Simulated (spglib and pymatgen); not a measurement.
```cif
data_Co10SmY
_chemical_formula_sum 'Sm1 Y1 Co10'
_space_group_name_H-M_alt 'Pmmm'
_space_group_IT_number 47
_space_group_name_Hall '-P 2 2'
_cell_length_a 3.93032
_cell_length_b 4.91039
_cell_length_c 8.51663
_cell_angle_alpha 90.000
_cell_angle_beta 90.000
_cell_angle_gamma 90.000
loop_
_atom_site_label
_atom_site_type_symbol
_atom_site_symmetry_multiplicity
_atom_site_Wyckoff_symbol
_atom_site_fract_x
_atom_site_fract_y
_atom_site_fract_z
_atom_site_occupancy
Sm1 Sm 1 e 0.00000 0.50000 0.00000 1
Y1 Y 1 c 0.00000 0.00000 0.50000 1
Co1 Co 2 r 0.00000 0.50000 0.33391 1
Co2 Co 2 q 0.00000 0.00000 0.16756 1
Co3 Co 1 h 0.50000 0.50000 0.50000 1
Co4 Co 1 b 0.50000 0.00000 0.00000 1
Co5 Co 4 v 0.50000 0.24894 0.25149 1
```

Question: What layers does a cut along (010) meet, and what is the surface unit cell?

Answer: Surface mesh 3.930 Å × 8.517 Å, angle 90.0°, area 33.47 Å². The stacking repeats (up to a lateral shift) every 4.910 Å. Layers (atoms within 0.1 Å grouped), per mesh:

| layer | height (Å) | atoms | gap to next (Å) |
|---|---|---|---|
| 1 | 0.00 | Co2 | 1.22 |
| 2 | 1.22 | Co3 Y | 1.22 |
| 3 | 2.44 | Co2 | 1.23 |
| 4 | 3.68 | Co3 Sm | 1.23 |

Structure: Materials Project mp-1219018, relaxed with DFT. Worked out with spglib and pymatgen to 0.01 Å.
